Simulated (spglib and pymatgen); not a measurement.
LiMg$_{5}$: one structure

This cell was written in a non-standard basis with a shifted origin.

```yaml
crystal:
  lattice:
    - [-1.87948, 3.15233, 7.23911]
    - [5.76056, -1.57616, 0.00000]
    - [11.52113, 0.00000, 0.00000]
  atoms:
    - { symbol: Li, position: [0.72959, 0.57105, 0.02336] }
    - { symbol: Mg, position: [0.00387, 0.11961, 0.14003] }
    - { symbol: Mg, position: [0.67679, 0.46545, 0.79668] }
    - { symbol: Mg, position: [0.34341, 0.79869, 0.46484] }
    - { symbol: Mg, position: [0.06201, 0.23589, 0.35754] }
    - { symbol: Mg, position: [0.40283, 0.91753, 0.68552] }
```

Find the space group, the conventional cell and the occupied Wyckoff positions.

Monoclinic, point group m, Pearson symbol mS12; the primitive cell holds 6 atoms. Sites, in one of the equivalent choices of origin:

Space group Cm (No. 8); a = 11.5211 Å, b = 3.1523 Å, c = 7.4791 Å, α = γ = 90.00°, β = 104.55°

| atom | site | symmetry | x | y | z |
|---|---|---|---|---|---|
| Li | 2a | m | 0.3892 | 0.0000 | 0.2791 |
| Mg | 2a | m | 0.4983 | 0.5000 | 0.0048 |
| Mg | 2a | m | 0.1687 | 0.5000 | 0.3318 |
| Mg | 2a | m | 0.0538 | 0.0000 | 0.6058 |
| Mg | 2a | m | 0.3339 | 0.0000 | 0.6652 |
| Mg | 2a | m | 0.2226 | 0.5000 | 0.9466 |

Coordinates from mp-1094609 of the Materials Project (computed, not measured). Analysis: spglib and pymatgen, 0.01 Å.
